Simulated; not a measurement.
Some atoms of an NVE trajectory of Ge, cell Ge64, held well above this temperature first [in the run: it was liquid; mean temperature 1222 K (target 1210 K); density 5.07 g/cm³]; time step 3.0 fs, velocity Verlet. Level of theory: PBE (plane waves, PAW). On the run's last frame a denser k-mesh moved the forces by 0.104 eV/Å rms, the static pressure by 0.17 GPa and the free energy by 17 meV/atom, which is about how far such values are converged.

```csv
atom,mass (u),x y z (Å),v (Å/fs),F (eV/Å)
Ge2,72.630,2.49592 -3.30059 6.48400,0.003117 -0.001437 0.003125,1.1589 0.9074 -0.3287
Ge18,72.630,0.58849 -4.57007 7.12278,0.000026 -0.001377 0.003211,-0.8180 -0.4814 0.2481
Ge28,72.630,-0.12658 13.10024 3.73819,0.003213 0.001592 -0.003281,-0.5378 -0.0146 -0.2595
Ge29,72.630,5.99973 -0.69184 -0.67379,-0.002651 0.005008 0.002588,-0.4051 0.3947 0.4391
Ge36,72.630,2.16816 -1.16658 9.28535,-0.006246 0.003460 0.001787,0.2289 0.2716 0.1654
Ge42,72.630,1.47791 1.85721 7.62022,0.004556 0.000733 0.006141,0.2829 -0.0551 -0.1008
Ge53,72.630,5.11437 -3.64026 12.27306,-0.000872 -0.001394 -0.001756,-0.2776 0.7027 -0.0090
Ge58,72.630,7.86066 8.56054 -0.09058,-0.000117 -0.001651 -0.004094,-0.1088 -0.0058 0.8871
```

Problem. Give their positions one step later.

Solution. x' = x + vΔt + FΔt²/(2m), with 1 eV/(Å·u) = 0.0096485 Å/fs².
| atom | x' y' z' (Å) |
|---|---|
| Ge2 | 2.50596 -3.30436 6.49318 |
| Ge18 | 0.58808 -4.57449 7.13256 |
| Ge28 | -0.11726 13.10500 3.72820 |
| Ge29 | 5.99154 -0.67658 -0.66577 |
| Ge36 | 2.14956 -1.15604 9.29081 |
| Ge42 | 1.49174 1.85937 7.63858 |
| Ge53 | 5.11159 -3.64402 12.26779 |
| Ge58 | 7.86025 8.55558 -0.10233 |
